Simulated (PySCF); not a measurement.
Gas-phase reaction: 3 H3SiPH2 + PH3 + 3 N2 ⇌ 2 P2 + 3 SiH2(NH2)2

Method: PySCF energies plus ideal-gas RRHO corrections (1 bar). † marks an energy on the PBE0/def2-TZVP geometry and frequencies; other levels use their own. MP2 and CCSD(T) freeze the core. All species are closed-shell singlets. No R ln 2 is added for the mirror-image form of SiH2(NH2)2. SiH2(NH2)2: computed as isolated molecules; such fragments, hydroxides, amides, oligomers or adducts are transient or little studied in the gas. MP2 isn't extrapolated to the basis-set limit; its ΔH°(298 K) is -121.8 kJ in def2-SVP and -275.9 kJ in def2-TZVPP. CCSD(T) isn't extrapolated to the basis-set limit; its ΔH°(298 K) is -59.1 kJ in def2-SVP and -204.2 kJ in def2-TZVPP. The harmonic model lacks anharmonicity and excited electronic states, which grow with temperature; levels with a mode under 35 cm⁻¹ are left out. Internal rotation in H3SiPH2, SiH2(NH2)2 is treated as a harmonic vibration of one conformer, which makes the entropy rough.

```csv
level,"ΔE electronic, kJ","ΔH°(298 K), kJ","ΔS°(298 K), J/K","ΔG°(1200 K), kJ"
CCSD(T)/def2-TZVPP†,-311,-204,-319,176
MP2/def2-SVP†,-228,-122,-319,259
PBE/def2-SVP,-249,-146,-324,240
PBE0/def2-QZVP†,-377,-270,-319,110
PBE0/def2-TZVP,-336,-230,-319,151
r2SCAN/def2-TZVP†,-353,-247,-319,134
```
ΔH° is lowest at PBE0/def2-QZVP† and highest at MP2/def2-SVP†. No reference value is set beside these.
